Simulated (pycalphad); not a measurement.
CALPHAD calculation (pycalphad, COST 507 light-alloy database (1999)), 1 atm. The database dates from 1999; later assessments differ in places, in temperatures and in the compounds included. Diffusion is slow at the low end, where real alloys seldom reach equilibrium.

**Question.** How does the equilibrium phase assembly of Mo-15.49Ti (at.%) change on cooling from 3100 K to 500 K?

**Answer.** 
```
T (K)   phases above  phases below
------  ------------  ------------
2782.0        liquid  bcc + liquid
2717.6  bcc + liquid           bcc
```
Changes were sought between steps of 50 K, so a narrower field can be missed.
